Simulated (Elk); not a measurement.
Input and output of a self-consistent single point for Cd (Im-3m, 1 atom in the cell) (Elk).

Computed with Elk with PBE, all-electron FP-LAPW, Elk's shipped species files, LAPW+lo basis.

```xyz
1
Lattice="-1.7547 1.7547 1.7547 1.7547 -1.7547 1.7547 1.7547 1.7547 -1.7547" Properties=species:S:1:pos:R:3 pbc="T T T"
Cd     0.0000     0.0000     0.0000
```

Reference input (self-consistent single point, DFT, PBE, all-electron FP-LAPW, Elk's shipped species files, LAPW+lo basis): xctype = 20; rgkmax = 7.5; stype = 1; swidth = 0.00367493 Ha; ngridk = 9 9 9; gmaxvr = 14 1/bohr; nxoapwlo = 1. This run's input differs from it in these lines:

```diff
@@ -14,2 +14,5 @@
   1
+
+rmtscf
+  0.8
```

Log, with long lists cut:

```
│ Self-consistent loop started │
│ Loop number : 1 │
 total energy                :     -5595.62790197
│ Loop number : 2 │
 total energy                :     -5595.72390571
RMS change in Kohn-Sham potential (target) :   0.1125651956     (  0.1000000000E-05)
Absolute change in total energy (target)   :   0.9600374431E-01 (  0.1000000000E-03)
│ Loop number : 3 │
 total energy                :     -5595.75759463
RMS change in Kohn-Sham potential (target) :   0.1107055416     (  0.1000000000E-05)
Absolute change in total energy (target)   :   0.5768984684E-01 (  0.1000000000E-03)
│ Loop number : 4 │
   [... lines left out ...]
Absolute change in total energy (target)   :   0.3075587392E-04 (  0.1000000000E-03)
│ Loop number : 12 │
 total energy                :     -5596.07522373
RMS change in Kohn-Sham potential (target) :   0.7758291424E-06 (  0.1000000000E-05)
Absolute change in total energy (target)   :   0.1645706052E-03 (  0.1000000000E-03)
│ Loop number : 13 │
 total energy                :     -5596.07520493
RMS change in Kohn-Sham potential (target) :   0.2529503053E-06 (  0.1000000000E-05)
Absolute change in total energy (target)   :   0.5995071933E-04 (  0.1000000000E-03)
Convergence targets achieved

│ Loop number : 14 │

Energies :
 Fermi                       :     0.307478100277
 total energy                :     -5596.07521055

Density of states at Fermi energy :    24.08298129
 (states/Hartree/unit cell)

Estimated indirect band gap :   0.2625564576E-02
 from k-point     18 to k-point     18
Estimated direct band gap   :   0.2625564576E-02
 at k-point     18

Charges :
 core                        :    30.00000000
 valence                     :    18.00000000
 interstitial                :    2.608527752
 muffin-tins (core leakage)
  species :    1 (Cd)
   atom    1                 :    45.39147225     (  0.3808725211E-02)
 total in muffin-tins        :    45.39147225
 total calculated charge     :    48.00044258
 total charge                :    48.00000000
 error                       :   0.4425835142E-03

│ Self-consistent loop stopped │
```

The run converged in 14 iterations. The count includes the last loop, which Elk runs after its targets are met. Against the reference run the total energy goes up by 596 meV/atom.

The starting cell was generated: these elements placed on a structure prototype, without a prior relaxation; it need not be a known phase or ordering of this composition. Values depend on the basis (sphere radii, cutoffs, local orbitals), which need not be converged. The log's line on a gap gives a spacing of levels on this mesh, which the program prints for metals too.
